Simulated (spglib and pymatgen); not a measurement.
Simulated powder pattern, Cu Kα1, λ = 1.54056 Å (kinematic, ideal powder, no thermal factors, no anomalous dispersion; the 14 strongest lines at most, above 1 %, up to 2θ = 90°):

```
2θ (°)  I/Imax (%)
------  ----------
28.62           14
37.03          100
37.76          8.4
40.23          4.7
43.88          5.0
46.08          7.2
47.00           15
48.06          7.2
50.69           18
55.95          5.5
64.42          7.8
71.61           11
80.65          9.9
86.25          7.0
```

Q: Pick the candidate that matches the pattern.
A) Tb(BRh)4, P4₂/nmc, origin choice 1 (No. 137), a = b = 5.3476 Å, c = 7.4764 Å, α = β = γ = 90.00°
B) Tb2(B2Rh3)3, P6/mmm (No. 191), a = b = 5.5718 Å, c = 8.5262 Å, α = β = 90.00°, γ = 120.00°
C) Tb7RhBr12, R-3, hexagonal axes (No. 148), a = b = 14.7523 Å, c = 10.3646 Å, α = β = 90.00°, γ = 120.00°
D) Tb2P7Rh12, P-3 (No. 147), a = b = 9.5214 Å, c = 3.8639 Å, α = β = 90.00°, γ = 120.00°

A: D, Tb2P7Rh12, P-3 (No. 147), a = b = 9.5214 Å, c = 3.8639 Å, α = β = 90.00°, γ = 120.00°

Other candidates: Tb(BRh)4, DFT-relaxed, Materials Project mp-1178967; Tb2(B2Rh3)3, DFT-relaxed, Materials Project mp-1217714; Tb7RhBr12, DFT-relaxed, Materials Project mp-1189645.

Structure: Materials Project mp-1217817, relaxed with DFT. Analysis: spglib and pymatgen, 0.01 Å.
